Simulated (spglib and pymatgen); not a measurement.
Space group P4/mbm (No. 127); a = 8.306 Å, b = 8.306 Å, c = 4.861 Å, α = 90.00°, β = 90.00°, γ = 90.00°

| atom | site | symmetry | x | y | z |
|---|---|---|---|---|---|
| La | 2a | 4/m.. | 0.0000 | 0.0000 | 0.0000 |
| In | 4g | m.2m | 0.1233 | 0.3767 | 0.0000 |
| Ni | 2c | m.mm | 0.0000 | 0.5000 | 0.5000 |
| Ni | 8j | m.. | 0.0654 | 0.2093 | 0.5000 |
| Ni | 8k | ..m | 0.3237 | 0.1763 | 0.2495 |

### Question
Which lines does a powder of this crystal give with Co Kα radiation (λ = 1.79026 Å)?

### Answer
Simulated powder pattern, Co Kα, λ = 1.79026 Å (kinematic, ideal powder, no thermal factors, no anomalous dispersion; the 30 strongest lines at most, above 1 %, up to 2θ = 90°):

| 2θ (°) | d (Å) | I/Imax (%) | hkl |
|---|---|---|---|
| 17.53 | 5.873 | 3.5 | (110) |
| 32.94 | 3.158 | 7.7 | (201) |
| 35.31 | 2.952 | 12 | (211) |
| 35.49 | 2.937 | 6.4 | (220) |
| 39.85 | 2.627 | 25 | (310) |
| 41.72 | 2.514 | 22 | (221) |
| 43.22 | 2.431 | 18 | (002) |
| 45.58 | 2.311 | 100 | (311) |
| 50.52 | 2.098 | 28 | (202) |
| 50.93 | 2.082 | 44 | (321) |
| 52.22 | 2.034 | 78 | (212) |
| 52.76 | 2.015 | 35 | (410) |
| 54.41 | 1.958 | 12 | (330) |
| 55.91 | 1.910 | 9.2 | (401) |
| 57.50 | 1.861 | 8.8 | (411) |
| 57.62 | 1.857 | 14 | (420) |
| 59.06 | 1.816 | 3.4 | (331) |
| 66.67 | 1.629 | 4.7 | (510) |
| 70.84 | 1.545 | 9.3 | (511) |
| 74.68 | 1.476 | 6.6 | (422) |
| 75.12 | 1.468 | 7.6 | (440) |
| 77.86 | 1.425 | 3.3 | (530) |
| 78.24 | 1.419 | 3.4 | (223) |
| 79.11 | 1.406 | 6.7 | (441) |
| 80.57 | 1.384 | 3.3 | (600) |
| 80.95 | 1.379 | 19 | (313) |
| 82.83 | 1.353 | 17 | (512) |
| 84.97 | 1.325 | 9.9 | (323) |
| 85.83 | 1.315 | 4.0 | (611) |
| 86.84 | 1.302 | 11 | (522) |

Structure: Materials Project mp-1191038, relaxed with DFT. Analysis: spglib and pymatgen, 0.01 Å.
